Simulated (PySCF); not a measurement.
[Zr(OH)4] (charge 0, multiplicity 1)

Level of theory: TPSSh-D3(BJ)/def2-TZVP // PBE-D3(BJ)/def2-SVP (PySCF 2.14.0).

```json
{
  "HOMO": "-7.51 eV",
  "dipole_moment": "0.00 D",
  "HOMO–LUMO gap": "7.31 eV",
  "LUMO": "-0.20 eV",
  "charge on the central atom (Mulliken)": "1.85 e",
  "total_energy": "-350.7475 Ha",
  "cost": "about 3 core-minutes (a rough figure)"
}
```

```xyz
9

Zr    -0.0431     0.2068     0.0165
O     -0.1357    -1.7197    -0.1800
H     -0.1879    -2.6783    -0.2725
O      0.9314     0.6451     1.6343
H      1.4233     0.8620     2.4349
O     -1.8375     0.9327     0.1257
H     -2.7272     1.3006     0.1837
O      0.8694     0.9696    -1.5147
H      1.3194     1.3441    -2.2810
```
